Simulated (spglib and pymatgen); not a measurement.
This cell was written in a non-standard basis with a shifted origin.

```
K17Fe5O16
1.0
   -3.34255    18.00804     0.00000
   -3.27101     0.00000     5.82796
    3.27101    36.01609    -5.82796
Fe K O
5 17 16
Direct
  0.10166   0.26866   0.83984
  0.10186   0.67456   0.92944
  0.10206   0.48426   0.74994
  0.10166   0.44806   0.01924
  0.10206   0.84306   0.10874
  0.10046   0.78506   0.84594
  0.21906   0.94616   0.13744
  0.19566   0.04326   0.24314
  0.99226   0.07066   0.70984
  0.10646   0.97036   0.75884
  0.01446   0.88066   0.51914
  0.19566   0.32206   0.52194
  0.10046   0.95346   0.01434
  0.10486   0.16426   0.92794
  0.00986   0.95896   0.61324
  0.21906   0.41296   0.60424
  0.00986   0.68336   0.33764
  0.19006   0.15656   0.33864
  0.19006   0.24996   0.43204
  0.10646   0.30696   0.09544
  0.99226   0.61946   0.25864
  0.01446   0.78866   0.42714
  0.56306   0.40016   0.38444
  0.10726   0.67746   0.05534
  0.56806   0.22506   0.19634
  0.63366   0.71506   0.57044
  0.63866   0.60186   0.84804
  0.56306   0.02896   0.01324
  0.63366   0.90126   0.75664
  0.10166   0.54676   0.97254
  0.63866   0.22786   0.47404
  0.56646   0.69976   0.29024
  0.10166   0.46076   0.88654
  0.10286   0.66236   0.14214
  0.10286   0.23596   0.71574
  0.56646   0.51356   0.10404
  0.63986   0.42326   0.66044
  0.10726   0.42026   0.79814
```

Task: Reduce this cell to its standard setting and name the space group.

Result: Monoclinic, point group m, Pearson symbol mS76; the primitive cell holds 38 atoms. Sites, in one of the equivalent choices of origin:

Space group Cm (No. 8); a = 6.6851 Å, b = 36.0161 Å, c = 6.6832 Å, α = γ = 90.00°, β = 119.30°

```tsv
atom	site	symmetry	x	y	z
K	4b	1	0.0005	0.0842	0.8798
K	4b	1	0.4464	0.2256	0.4581
K	4b	1	0.0035	0.1683	0.6074
K	4b	1	0.0481	0.3606	0.0188
K	4b	1	0.4575	0.0460	0.4574
K	2a	m	0.0027	0.0000	0.5826
K	4b	1	0.0598	0.2666	0.0102
K	4b	1	0.4552	0.1378	0.4732
K	4b	1	0.0453	0.4533	0.0010
Fe	2a	m	0.0012	0.0000	0.0738
Fe	4b	1	0.0013	0.1794	0.0846
Fe	4b	1	0.0011	0.0897	0.3901
O	4b	1	0.2335	0.4069	0.4094
O	4b	1	0.0039	0.1286	0.1968
O	4b	1	0.2671	0.0931	0.6743
O	4b	1	0.2696	0.1870	0.0651
O	2a	m	0.2702	0.0000	0.0561
O	4b	1	0.0017	0.2132	0.2987
O	4b	1	0.2318	0.3144	0.8032
O	4b	1	0.0011	0.0430	0.2447
O	2a	m	0.2343	0.5000	0.7902
```

The structure is the DFT-relaxed one (GGA, GGA+U or r2SCAN) of Materials Project entry mp-558482. Worked out with spglib and pymatgen to 0.01 Å.
